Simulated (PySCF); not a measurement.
Ti(Cl)2(NH2) (Cl2H2NTi), SMILES [NH2][Ti]([Cl])[Cl] (connectivity only; charge and spin as stated), neutral, multiplicity 2.

The structure is a stationary point at r2SCAN-D4/def2-SVP. The multiplicity is an assumed one; no other spin state was optimised. The isomer is the one that the SMILES or the coordinates give; other isomers of the formula were not compared. The values are those of a single conformer.

These are B3LYP/def2-TZVPD run with PySCF values and carry that method's errors.

The molecule is in vacuum.

```
Quantity                                                                                                        Result
---------------------------------------------------------------------------------------------  -----------------------
total energy                                                                                       -1826.09374 hartree
point group                                                                                                        C2v
α spin, highest occupied and lowest empty level                                                     -6.35 and -2.63 eV
β spin, highest occupied and lowest empty level                                                     -8.34 and -2.33 eV
dipole moment                                                                                                0.600 e·Å
quadrupole, principal values (traceless, Buckingham form, about the centre of nuclear charge)    -7.87, 0.15, 7.73 D·Å
mean static polarisability                                                                       75.4 bohr³ (11.17 Å³)
polarisability, principal values                                                                57.8, 80.5, 87.9 bohr³
⟨S²⟩                                                                                           0.755 (pure state 0.75)
```
